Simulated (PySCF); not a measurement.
Gas-phase reaction: GaH + Cl + H = GaH₂Cl

Computed with PySCF and rigid-rotor harmonic-oscillator thermochemistry at 1 bar. † marks an energy on the PBE0/def2-TZVP geometry and frequencies; other levels use their own. MP2 freezes the core. Open shells (unrestricted): Cl (multiplicity 2), H (multiplicity 2); the rest are closed-shell singlets. Spin-orbit splitting is ignored; it lowers the true energy and changes the entropy of Cl. Ga: all electrons, no relativistic terms. GaH, GaH₂Cl: computed as isolated molecules; such fragments, hydroxides, amides, oligomers or adducts are transient or little studied in the gas. MP2 isn't extrapolated to the basis-set limit.

M06-2X/def2-TZVP† gives ΔH°(298 K) = -626 kJ.

What do PBE/def2-SVP, LDA/def2-TZVP†, MP2/def2-TZVPP† give?

PBE/def2-SVP: -617 kJ; LDA/def2-TZVP†: -705 kJ; MP2/def2-TZVPP†: -640 kJ. For scale, ΔH°(298 K) is -626 kJ at this level, -623 kJ at ωB97M-V/def2-TZVP†, and runs from -705 to -481 kJ over the 20 levels computed.
